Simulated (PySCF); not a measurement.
Gas-phase reaction: 3 C₄H₈ (isobutene) + 4 H₂ = 4 C₃H₈

Method: PySCF energies plus ideal-gas RRHO corrections (1 bar). 'Table' is the NASA 1993 thermochemical table (part measured, part estimated). † marks an energy on the PBE0/def2-TZVP geometry and frequencies; other levels use their own. MP2 freezes the core. 6-31G* has spherical d functions here. All species are closed-shell singlets. B3LYP is the form with VWN-RPA correlation. MP2 isn't extrapolated to the basis-set limit; its ΔH°(298 K) is -418.5 kJ in def2-SVP and -382.7 kJ in def2-TZVPP. The harmonic model lacks anharmonicity and excited electronic states, which grow with temperature; levels with a mode under 35 cm⁻¹ are left out. Internal rotation in C₄H₈ (isobutene), C₃H₈ is treated as a harmonic vibration of one conformer, which makes the entropy rough.

| level | ΔH°(298 K), kJ | minus table | ΔG°(1200 K), kJ |
|---|---|---|---|
| table | -367.4 | - | 60.1 |
| B3LYP/6-31G* | -404.3 | -36.9 | 26.2 |
| B3LYP/def2-TZVP† | -360.6 | 6.8 | 69.2 |
| BLYP/def2-TZVP† | -311.4 | 56.0 | 118.3 |
| M06-2X/def2-TZVP† | -374.9 | -7.5 | 54.8 |
| MP2/def2-TZVPP† | -382.7 | -15.3 | 47.0 |
| PBE/def2-TZVP† | -374.9 | -7.5 | 54.8 |
| LDA/def2-TZVP† | -449.2 | -81.8 | -19.5 |
| ωB97X-V/def2-TZVP† | -413.3 | -45.9 | 16.4 |
